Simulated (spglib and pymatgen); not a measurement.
## KHo(CO3)2: one structure

This cell was written in a non-standard basis with a shifted origin.

```xyz
20
Lattice="4.1561 4.7684 0.0000 -8.3123 0.0000 0.0000 6.0014 0.0000 6.4557" Properties=species:S:1:pos:R:3 pbc="T T T"
C     -2.0884     2.3451     0.2832
C      4.7215     4.6994     3.5552
C      0.9123     4.6994     3.5110
C      1.7208     2.3451     0.3274
Ho    -0.1838     0.2546     0.3053
Ho    -1.3392     2.0214     3.5331
K      2.8169     2.2969     3.5331
K     -0.1838     4.7475     0.3053
O     -0.3099     0.0119     2.5829
O     -3.2599     0.9175     2.6861
O     -2.8272     3.3674     0.1478
O     -1.2132     2.2641     1.2555
O      0.5814     0.9175     4.3802
O      3.8969     1.3585     5.9139
O      0.1735     3.6770     3.3756
O      6.8470     2.2641     5.8107
O      1.7369     1.3585     1.1523
O     -2.3686     0.0119     4.4833
O      5.4602     3.6770     3.6906
O      2.4596     3.3674     0.4628
```

Task: Find the space group, the conventional cell and the occupied Wyckoff positions.

Result: Monoclinic, point group 2/m, Pearson symbol mS40; the primitive cell holds 20 atoms. Sites, in one of the equivalent choices of origin:

Space group C2/c (No. 15); a = 8.3123 Å, b = 9.5369 Å, c = 6.8568 Å, α = γ = 90.00°, β = 109.70°

```
atom  site  symmetry       x       y       z
----  ----  --------  ------  ------  ------
K       4e         2  0.0000  0.1215  0.7500
Ho      4e         2  0.0000  0.4074  0.2500
C       8f         1  0.2699  0.1266  0.2466
O       8f         1  0.1752  0.2338  0.2256
O       8f         1  0.2325  0.0231  0.1188
O       8f         1  0.0829  0.6181  0.1028
```

The structure is the DFT-relaxed one (GGA, GGA+U or r2SCAN) of Materials Project entry mp-9804. By spglib and pymatgen, symprec 0.01 Å.
